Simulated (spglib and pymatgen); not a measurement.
Space group P4/nmm, origin choice 1 (No. 129); a = 4.2741 Å, b = 4.2741 Å, c = 9.7710 Å, α = 90.00°, β = 90.00°, γ = 90.00°

```csv
atom,site,symmetry,x,y,z
Er,2c,4mm,0.5000,0.0000,0.2471
Cu,2b,-4m2,0.5000,0.5000,0.5000
Sb,2a,-4m2,0.0000,0.0000,0.0000
Sb,2c,4mm,0.0000,0.5000,0.3400
```

### Question
Expand the sites to the full conventional cell.

### Answer
8 atoms, in fractional coordinates:

| atom | x | y | z |
|---|---|---|---|
| Er | 0.0000 | 0.5000 | 0.7529 |
| Er | 0.5000 | 0.0000 | 0.2471 |
| Cu | 0.0000 | 0.0000 | 0.5000 |
| Cu | 0.5000 | 0.5000 | 0.5000 |
| Sb | 0.0000 | 0.0000 | 0.0000 |
| Sb | 0.5000 | 0.5000 | 0.0000 |
| Sb | 0.0000 | 0.5000 | 0.3400 |
| Sb | 0.5000 | 0.0000 | 0.6600 |

The structure is the DFT-relaxed one (GGA, GGA+U or r2SCAN) of Materials Project entry mp-1079261. By spglib and pymatgen, symprec 0.01 Å.
